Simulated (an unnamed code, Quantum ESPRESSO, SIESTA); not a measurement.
# Code comparison for Ti₃Sn (P1, 4 atoms in the cell)

Self-consistent single point.

```xyz
4
Lattice="4.1569 0.0000 0.0000 0.0000 4.1569 0.0000 0.0000 0.0000 4.1569" Properties=species:S:1:pos:R:3 pbc="T T T"
Ti     2.0511     2.0538     0.0110
Ti     0.0073     2.0717     2.0258
Ti     2.1370     0.0605     2.1238
Sn    -0.0385    -0.0290    -0.0036
```

Shared settings, as the unnamed code writes them: kpoints.mp_grid.grid = 6 6 6; scf.occupations.method = fermi_dirac; scf.occupations.width = 0.01 Ry. Potentials and cutoffs stand in the table.

```csv
code,model,pressure (GPa),largest force (eV/Å),cutoff
unnamed code,"PBEsol, PAW files made with PBE",-3.01,0.860,30.9 Ry
SIESTA,"GGA PBEsol, numerical atomic orbitals DZP, PseudoDojo PBEsol standard norm-conserving potentials (rewritten from UPF to PSML)",-3.80,0.897,grid 300 Ry
Quantum ESPRESSO,"PBEsol, GBRV 1.5 ultrasoft (PBESOL) pseudopotentials",-3.83,0.861,50 Ry
```

Size of the force on each atom (eV/Å): Sizes of forces hide their directions.

| code | Ti1 | Ti2 | Ti3 | Sn4 |
|---|---|---|---|---|
| unnamed code | 0.269 | 0.508 | 0.860 | 0.498 |
| SIESTA | 0.281 | 0.527 | 0.897 | 0.518 |
| Quantum ESPRESSO | 0.269 | 0.508 | 0.861 | 0.498 |

On the unnamed code's run: spin polarisation is off.

The spread over the programs that give each value: pressure within 0.82 GPa; largest force within 0.037 eV/Å.

SIESTA uses small atom-centred bases, whose incompleteness enters pressures, forces and empty levels differently from a plane-wave cutoff. The unnamed code's pressure is given at a fixed set of plane waves, as the other plane-wave codes print theirs.

On the base mesh (5 5 5) the same programs gave: the unnamed code pressure -2.98 GPa; Quantum ESPRESSO pressure -3.81 GPa; SIESTA pressure -3.77 GPa.

The starting cell comes from a database of computed structures (which also holds hypothetical and non-ambient phases and stackings), without a prior relaxation at this level. Its atoms were displaced at random from the sites of space group no. 221.

Left out of this page: CP2K (on another mesh).

Keys are those of the unnamed code.
